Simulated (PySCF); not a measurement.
Gas-phase reaction: 2 Sb(CH3)3 + 3 C → 2 SbH3 + 3 C3H4 (cyclic)

Method: PySCF energies (xtb for GFN2) plus ideal-gas RRHO corrections (1 bar). † marks an energy on the PBE0/def2-TZVP geometry and frequencies; other levels use their own. Open shells (unrestricted): C (multiplicity 3); the rest are closed-shell singlets. GFN2 has no spin-polarisation term. Spin-orbit splitting is ignored; it lowers the true energy and changes the entropy of C. B3LYP is the form with VWN-RPA correlation. Sb: scalar-relativistic def2 core potential, no spin-orbit coupling.

B3LYP/def2-TZVP† gives ΔH°(298 K) = -1118 kJ.

Question: What do GFN2-xTB, LDA/def2-TZVP†, BLYP/def2-TZVP† give?

Answer: GFN2-xTB: -1861 kJ; LDA/def2-TZVP†: -1437 kJ; BLYP/def2-TZVP†: -1160 kJ. For scale, ΔH°(298 K) is -1118 kJ at this level, -1102 kJ at ωB97M-V/def2-TZVP†, and runs from -1861 to -582 kJ over the 16 levels computed.
